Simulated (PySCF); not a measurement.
Gas-phase reaction: 3 AlOH + 3 H2O → 2 Al(OH)3 + AlH3

Energies from PySCF (xtb for GFN2), thermal terms from the rigid-rotor harmonic-oscillator model, ideal gas at 1 bar. † marks an energy on the PBE0/def2-TZVP geometry and frequencies; other levels use their own. All species are closed-shell singlets. Al(OH)3, AlH3: computed as isolated molecules; such fragments, hydroxides, amides, oligomers or adducts are transient or little studied in the gas.

```csv
level,"ΔH°(298 K), kJ"
GFN2-xTB,?
HF/def2-TZVP†,?
M06-2X/def2-TZVP†,-590
PBE/def2-SVP,?
PBE/def2-TZVP†,-546
PBE0/def2-QZVP†,-564
r2SCAN/def2-TZVP†,?
LDA/def2-TZVP†,-600
```

Question: Some entries are withheld; supply them.

Answer: 
- GFN2-xTB, ΔH°(298 K), kJ: -899
- HF/def2-TZVP†, ΔH°(298 K), kJ: -606
- PBE/def2-SVP, ΔH°(298 K), kJ: -565
- r2SCAN/def2-TZVP†, ΔH°(298 K), kJ: -648
